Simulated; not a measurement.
Species: Si2H4, charge -1, multiplicity 2. 
Structure (B3LYP-D3(BJ)/def2-TZVP minimum search):
```
Si
H 1 1.5210
H 1 1.5210 2 99.10
Si 1 2.3435 2 105.33 3 -108.76
H 4 1.5210 1 105.33 2 180.00
H 4 1.5210 5 99.10 1 -108.76
```
Charge -1, spin multiplicity 2.

Basis-set convergence of Hartree-Fock and MP2 correlation energies (hartree) with the program. Correlated levels leave the core frozen unless marked. UHF or UKS for open shells. Spin-orbit coupling is left out. Non-relativistic.

```tsv
basis	functions	E(HF)	E(corr, MP2)
aug-cc-pV(D+d)Z	100	-580.15288	-0.21603
aug-cc-pV(T+d)Z	202	?	?
```

What belongs in the gaps?


- aug-cc-pV(T+d)Z, E(HF): -580.17274
- aug-cc-pV(T+d)Z, E(corr, MP2): -0.25777
